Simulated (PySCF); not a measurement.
Gas-phase reaction: S₂ + 4 C₃H₆ (cyclic) ⇌ 2 (CH₃)₂S + 2 C₄H₆ (butadiene)

Energies from PySCF (xtb for GFN2), thermal terms from the rigid-rotor harmonic-oscillator model, ideal gas at 1 bar. † marks an energy on the PBE0/def2-TZVP geometry and frequencies; other levels use their own. MP2 and CCSD(T) freeze the core. Open shells (unrestricted): S₂ (multiplicity 3); the rest are closed-shell singlets. GFN2 has no spin-polarisation term. B3LYP is the form with VWN-RPA correlation. MP2 isn't extrapolated to the basis-set limit. CCSD(T) isn't extrapolated to the basis-set limit.

```tsv
level	ΔH°(298 K), kJ
B3LYP/def2-TZVP†	-194
BLYP/def2-TZVP†	-215
CCSD(T)/def2-SVP†	-152
CCSD(T)/def2-TZVPP†	…
GFN2-xTB	37
HF/def2-TZVP†	…
MP2/def2-TZVPP†	…
PBE/def2-SVP	…
PBE0/def2-TZVP	-129
```

Problem. What belongs in the gaps?

Solution. 
- CCSD(T)/def2-TZVPP†, ΔH°(298 K), kJ: -190
- HF/def2-TZVP†, ΔH°(298 K), kJ: -167
- MP2/def2-TZVPP†, ΔH°(298 K), kJ: -161
- PBE/def2-SVP, ΔH°(298 K), kJ: -126
